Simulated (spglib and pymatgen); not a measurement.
## Sm(CoGe)₂ in I4/mmm

Space group I4/mmm (No. 139); a = b = 3.9617 Å, c = 10.1680 Å, α = β = γ = 90.00°

```
atom  site  symmetry       x       y       z
----  ----  --------  ------  ------  ------
Sm      2a     4/mmm  0.0000  0.0000  0.0000
Co      4d      -4m2  0.0000  0.5000  0.2500
Ge      4e       4mm  0.0000  0.0000  0.3691
```

Problem. Do the factor-group analysis of the Γ-point phonons.

Solution. Point group 4/mmm, 5 atoms in the primitive cell, 15 modes. Γ = A1g + B1g + 2Eg + 3A2u + 3Eu. Acoustic: A2u + Eu. IR active: 2A2u + 2Eu. Raman active: A1g + B1g + 2Eg. Silent: none. (Labels as in phonopy's character tables, standard setting.)

Problem. Can this crystal be polar, piezoelectric or chiral, and how many independent tensor components has it?

Solution. 
| Item | Result |
|---|---|
| Point group | 4/mmm |
| Centre of inversion | yes |
| Chiral (Sohncke) group | no |
| Spontaneous polarisation | forbidden |
| Dielectric tensor | 2 independent; non-zero ε11, ε22, ε33 |
| Piezoelectric tensor | all zero |
| Elastic tensor | 6 independent; non-zero C11, C12, C13, C22, C23, C33, C44, C55, C66 |

(Cartesian frame: a along x, b in the xy plane; Voigt indices.)

Structure: Materials Project mp-4334, relaxed with DFT. (spglib and pymatgen; tolerance 0.01 Å.)
